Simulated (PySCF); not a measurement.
Gas-phase reaction: 3 Cl2 + C4H6 (butadiene) → 2 CH3CCl3

Computed with PySCF (xtb for GFN2) and rigid-rotor harmonic-oscillator thermochemistry at 1 bar. † marks an energy on the PBE0/def2-TZVP geometry and frequencies; other levels use their own. CCSD(T) freezes the core. All species are closed-shell singlets. CCSD(T) isn't extrapolated to the basis-set limit; its ΔH°(298 K) is -449.1 kJ in def2-SVP and -409.6 kJ in def2-TZVPP. The harmonic model lacks anharmonicity and excited electronic states, which grow with temperature; levels with a mode under 35 cm⁻¹ are left out. Internal rotation in C4H6 (butadiene), CH3CCl3 is treated as a harmonic vibration of one conformer, which makes the entropy rough.

ΔH° and ΔS° at 298 K: CCSD(T)/def2-SVP† -449 kJ, -306 J/K; CCSD(T)/def2-TZVPP† -410 kJ, -306 J/K; GFN2-xTB -340 kJ, -297 J/K.

Task: With the heat capacities included, give log10 K (1 bar) at 500, 800, 1000, 1400, 1800 K from CCSD(T)/def2-SVP†, CCSD(T)/def2-TZVPP†, GFN2-xTB.

Result: 
```json
[
 {"T (K)": "500", "CCSD(T)/def2-SVP†": "31.0", "CCSD(T)/def2-TZVPP†": "26.8", "GFN2-xTB": "20.2"},
 {"T (K)": "800", "CCSD(T)/def2-SVP†": "13.6", "CCSD(T)/def2-TZVPP†": "11.0", "GFN2-xTB": "7.0"},
 {"T (K)": "1000", "CCSD(T)/def2-SVP†": "7.8", "CCSD(T)/def2-TZVPP†": "5.7", "GFN2-xTB": "2.7"},
 {"T (K)": "1400", "CCSD(T)/def2-SVP†": "1.3", "CCSD(T)/def2-TZVPP†": "-0.1", "GFN2-xTB": "-2.1"},
 {"T (K)": "1800", "CCSD(T)/def2-SVP†": "-2.2", "CCSD(T)/def2-TZVPP†": "-3.3", "GFN2-xTB": "-4.7"}
]
```
